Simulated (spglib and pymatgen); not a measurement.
Space group I2₁2₁2₁ (No. 24); a = 5.870 Å, b = 5.976 Å, c = 10.930 Å, α = β = γ = 90.00°

```json
[
 {"atom": "Ga", "site": "4c", "symmetry": "..2", "x": "0.5000", "y": "0.2500", "z": "0.1185"},
 {"atom": "Ag", "site": "4c", "symmetry": "..2", "x": "0.0000", "y": "0.2500", "z": "0.3839"},
 {"atom": "Se", "site": "4a", "symmetry": "2..", "x": "0.2802", "y": "0.0000", "z": "0.2500"},
 {"atom": "S", "site": "4b", "symmetry": ".2.", "x": "0.2500", "y": "0.4600", "z": "0.0000"}
]
```

Problem. Decompose the zone-centre vibrations into irreducible representations and say which are IR or Raman active.

Solution. Point group 222, 8 atoms in the primitive cell, 24 modes. Γ = 4A + 6B1 + 7B2 + 7B3. Acoustic: B1 + B2 + B3. IR active: 5B1 + 6B2 + 6B3. Raman active: 4A + 5B1 + 6B2 + 6B3. Silent: none. (Labels as in phonopy's character tables, standard setting.)

Coordinates from mp-1224845 of the Materials Project (computed, not measured). By spglib and pymatgen, symprec 0.01 Å.
